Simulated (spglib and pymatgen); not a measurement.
Space group P1 (No. 1); a = 5.1686 Å, b = 6.0759 Å, c = 6.1131 Å, α = 108.76°, β = 91.88°, γ = 114.26°

```tsv
atom	site	symmetry	x	y	z
Dy	1a	1	0.3609	0.9090	0.2917
Cu	1a	1	0.8769	0.9156	0.8036
W	1a	1	0.6186	0.3987	0.9630
W	1a	1	0.1186	0.4232	0.6309
O	1a	1	0.3407	0.6569	0.5083
O	1a	1	0.3780	0.1588	0.0735
O	1a	1	0.8445	0.1702	0.3757
O	1a	1	0.8776	0.6452	0.2286
O	1a	1	0.8324	0.2087	0.8265
O	1a	1	0.3427	0.2227	0.6210
O	1a	1	0.4015	0.6057	0.9670
O	1a	1	0.9111	0.6171	0.7790
```

Q: Compute the powder pattern for Cu Kα radiation (λ = 1.54184 Å).

A: Simulated powder pattern, Cu Kα, λ = 1.54184 Å (kinematic, ideal powder, no thermal factors, no anomalous dispersion; the 30 strongest lines at most, above 1 %, up to 2θ = 90°):

| 2θ (°) | d (Å) | I/Imax (%) | hkl |
|---|---|---|---|
| 15.60 | 5.682 | 13 | (001) |
| 17.21 | 5.151 | 23 | (010) |
| 18.51 | 4.793 | 56 | (0 -1 1) |
| 19.25 | 4.610 | 12 | (1 -1 0) |
| 26.53 | 3.360 | 100 | (-1 1 1) |
| 27.09 | 3.292 | 95 | (101) |
| 27.31 | 3.265 | 29 | (011) |
| 29.81 | 2.997 | 46 | (0 -1 2) |
| 30.06 | 2.973 | 73 | (1 1 -1) |
| 30.71 | 2.911 | 71 | (1 -2 1) |
| 33.72 | 2.658 | 18 | (-1 0 2) |
| 34.72 | 2.584 | 21 | (1 -1 2) |
| 34.73 | 2.583 | 50 | (2 -1 0) |
| 34.83 | 2.576 | 37 | (020) |
| 40.31 | 2.237 | 12 | (102) |
| 41.57 | 2.173 | 15 | (012) |
| 45.60 | 1.989 | 13 | (-2 0 2) |
| 46.91 | 1.937 | 17 | (1 2 -2) |
| 47.21 | 1.925 | 15 | (2 -2 2) |
| 48.04 | 1.894 | 29 | (0 -2 3)+(003) |
| 49.91 | 1.827 | 22 | (210) |
| 50.12 | 1.820 | 25 | (2 -3 0) |
| 51.04 | 1.789 | 13 | (0 -3 2) |
| 51.54 | 1.773 | 13 | (-1 2 2) |
| 52.15 | 1.754 | 13 | (112) |
| 55.77 | 1.648 | 12 | (121) |
| 57.13 | 1.612 | 13 | (-3 2 1)+(211) |
| 60.16 | 1.538 | 13 | (3 -3 1) |
| 61.44 | 1.509 | 12 | (1 3 -1) |
| 61.91 | 1.499 | 12 | (1 -4 1) |

The structure is the DFT-relaxed one (GGA, GGA+U or r2SCAN) of Materials Project entry mp-1181628. By spglib and pymatgen, symprec 0.01 Å.
